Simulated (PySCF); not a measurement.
Gas-phase reaction: 2 (CH3)2NH + 6 CH = 2 (CH3)3N + C4H2

Energies from PySCF, thermal terms from the rigid-rotor harmonic-oscillator model, ideal gas at 1 bar. † marks an energy on the PBE0/def2-TZVP geometry and frequencies. Open shells (unrestricted): CH (multiplicity 2); the rest are closed-shell singlets. Spin-orbit splitting is ignored; it lowers the true energy and changes the entropy of CH. Warning, spin contamination: CH (M06-2X/def2-TZVP†, PBE/def2-TZVP†, r2SCAN/def2-TZVP†, ωB97X-V/def2-TZVP†).

PBE/def2-TZVP† gives ΔH°(298 K) = -3275 kJ.

Task: What do r2SCAN/def2-TZVP†, M06-2X/def2-TZVP†, ωB97X-V/def2-TZVP† give?

Result: r2SCAN/def2-TZVP†: -3176 kJ; M06-2X/def2-TZVP†: -3168 kJ; ωB97X-V/def2-TZVP†: -3114 kJ. For scale, ΔH°(298 K) is -3275 kJ at this level, -3129 kJ at ωB97M-V/def2-TZVP†, and runs from -3788 to -3066 kJ over the 14 levels computed.
